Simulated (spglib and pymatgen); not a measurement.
YbInPt in P-62m

```cif
data_In3Pt3Yb3
_chemical_formula_sum 'Yb3 In3 Pt3'
_space_group_name_H-M_alt 'P-62m'
_space_group_IT_number 189
_space_group_name_Hall 'P -6 -2'
_cell_length_a 7.58955
_cell_length_b 7.58955
_cell_length_c 4.01831
_cell_angle_alpha 90.000
_cell_angle_beta 90.000
_cell_angle_gamma 120.000
loop_
_atom_site_label
_atom_site_type_symbol
_atom_site_symmetry_multiplicity
_atom_site_Wyckoff_symbol
_atom_site_fract_x
_atom_site_fract_y
_atom_site_fract_z
_atom_site_occupancy
Yb1 Yb 3 f 0.00000 0.40344 0.00000 1
In1 In 3 g 0.26036 0.26036 0.50000 1
Pt1 Pt 2 d 0.33333 0.66667 0.50000 1
Pt2 Pt 1 a 0.00000 0.00000 0.00000 1
```

What layers does a cut along (001) meet, and what is the surface unit cell?

Surface mesh 7.590 Å × 7.590 Å, angle 120.0°, area 49.88 Å². The stacking repeats (up to a lateral shift) every 4.018 Å. Layers (atoms within 0.1 Å grouped), per mesh:

```json
[
 {"layer": "1", "height (Å)": "0.00", "atoms": "In3 Pt2", "gap to next (Å)": "2.01"},
 {"layer": "2", "height (Å)": "2.01", "atoms": "Pt Yb3", "gap to next (Å)": "2.01"}
]
```

Structure: Materials Project mp-1078378, relaxed with DFT. (spglib and pymatgen; tolerance 0.01 Å.)
